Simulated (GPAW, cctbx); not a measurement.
# Zr4C3N: what bonding does to one electron reflection, worked out

Zr4C3N, Pm-3m (no. 221), a = 4.6727 Å, b = 4.6727 Å, c = 4.6727 Å, α = 90.00°, β = 90.00°, γ = 90.00°.

```
atom  mult.    x    y    z
 Zr1      3  1/2    0  1/2
 Zr2      1    0    0    0
  N1      1  1/2  1/2  1/2
  C1      3    0    0  1/2
```

The cell is our own: ordered rocksalt alloy in the eight-atom cube, 3 of 4 N sites given to C.

A DFT run (GPAW, PBE, 600 eV, 7×7×7 k-points, Fermi–Dirac width 0.1 eV) gives the static X-ray structure factor of 111 as 110.599 e for the conventional cell; superposed free atoms give 112.037 e. **Problem.** Find the Fourier component V of the crystal potential and the two-beam extinction distance at 80 kV in both cases.

### 1. Geometry

The cell volume is Ω = 102.02 Å³ and d(111) = 2.6978 Å, so g = 1/d = 0.3707 Å⁻¹.

### 2. The nuclei

Electrons feel nuclei as well as electrons, so the nuclear charges are summed with the same phases.

Phase sums Σ exp(2πi h·x), turned so that the total is real and positive: Zr +4.000, N -1.000, C -3.000. Then F_Z = 40 × (+4.000) + 7 × (-1.000) + 6 × (-3.000) = 135.00 e. The electron term has the same sign for this reflection.

### 3. Mott–Bethe

Poisson's equation, term by term, gives V = (e/4πε₀)(F_Z − F)/(πΩg²), with e/4πε₀ = 14.3996 V Å.

The prefactor is 14.3996 × 2.6978²/(π × 102.02) = 0.32698 V per electron. Free atoms: (135.00 − 112.037) × 0.32698 = 7.509 V. Crystal: (135.00 − 110.599) × 0.32698 = 7.979 V. F changes by -1.28 % and V by +6.3 %: the same 1.44 e is measured against F_Z − F = 23.0 e in place of F = 112.0 e.

### 4. Extinction distance

In the two-beam case ξ = 1/(λU) with U = 2γm₀eV/h², that is ξ = 150.41 V Å²/(γλV).

At 80 kV, λ = 0.04176 Å and γ = 1.1566. Free atoms: ξ = 415 Å. Crystal: ξ = 390 Å. The thickness fringes go as sin²(πt/ξ), so the two patterns slip by a quarter of a period when t|1/ξ₁ − 1/ξ₀| = 1/4, at t ≈ 166 nm. Thermal motion, absorption and many-beam coupling, left out here, change a real pattern.

### 5. Answer

V(111) is 7.98 V against 7.51 V, and ξ is 390 against 415 Å. Limits: static atoms, two beams.

What the underlying runs cost (Zr4C3N), on shared hosts:

| program | run | level | atoms | k-mesh | cutoff | hardware | wall time |
| --- | --- | --- | --- | --- | --- | --- | --- |
| GPAW | relaxation | PBE | 8 | 4×4×4 | 900 eV | 4 MPI ranks of Arm Neoverse N1 | 2.9 min |
| GPAW | SCF and density | PBE | 8 | 7×7×7 | 600 eV | 4 MPI ranks of Arm Neoverse N1 | 87 s |
| cctbx | structure factors | – | – | – | – | 1 thread of Arm Neoverse N1 | 1.1 s |

Each time is that of one step. Some steps read the files of earlier runs, which need not all be listed here.

[Outputs are excerpts: Python notices, other lines and further rows are left out; steps that failed or that the build refused (PBEsol, TPSS) are not shown.]

[Logs are printed without paths, hosts, clocks, repeated set-up lines and the standing remarks that a program may print on its own settings, such as how far it seeks lower states.]
